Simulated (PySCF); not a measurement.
Gas-phase reaction: 3 GeH₂Cl₂ + Ge₃H₈ ⇌ 6 GeHCl + 4 H₂

Method: PySCF energies plus ideal-gas RRHO corrections (1 bar). † marks an energy on the PBE0/def2-TZVP geometry and frequencies; other levels use their own. CCSD(T) freezes the core. All species are closed-shell singlets. Ge: all electrons, no relativistic terms. GeHCl: computed as isolated molecules; such fragments, hydroxides, amides, oligomers or adducts are transient or little studied in the gas. CCSD(T) isn't extrapolated to the basis-set limit. The harmonic model lacks anharmonicity and excited electronic states, which grow with temperature; levels with a mode under 35 cm⁻¹ are left out. Internal rotation in Ge₃H₈ is treated as a harmonic vibration of one conformer, which makes the entropy rough.

ΔH° and ΔS° at 298 K: CCSD(T)/def2-SVP† 798 kJ, 819 J/K; PBE/def2-SVP 727 kJ, 816 J/K; PBE/def2-TZVP† 679 kJ, 819 J/K; PBE0/def2-QZVP† 781 kJ, 819 J/K; PBE0/def2-SVP† 831 kJ, 819 J/K; PBE0/def2-TZVP 784 kJ, 819 J/K.

Problem. With the heat capacities included, give log10 K (1 bar) at 1200, 1400, 1600, 2000, 2500 K from CCSD(T)/def2-SVP†, PBE/def2-SVP, PBE/def2-TZVP†, PBE0/def2-QZVP†, PBE0/def2-SVP†, PBE0/def2-TZVP.

Solution. 
```csv
T (K),CCSD(T)/def2-SVP†,PBE/def2-SVP,PBE/def2-TZVP†,PBE0/def2-QZVP†,PBE0/def2-SVP†,PBE0/def2-TZVP
1200,7.9,10.8,13.1,8.7,6.5,8.5
1400,12.7,15.1,17.1,13.3,11.4,13.2
1600,16.1,18.2,20.0,16.7,15.0,16.6
2000,20.9,22.5,23.9,21.3,20.0,21.2
2500,24.4,25.6,26.9,24.8,23.7,24.7
```
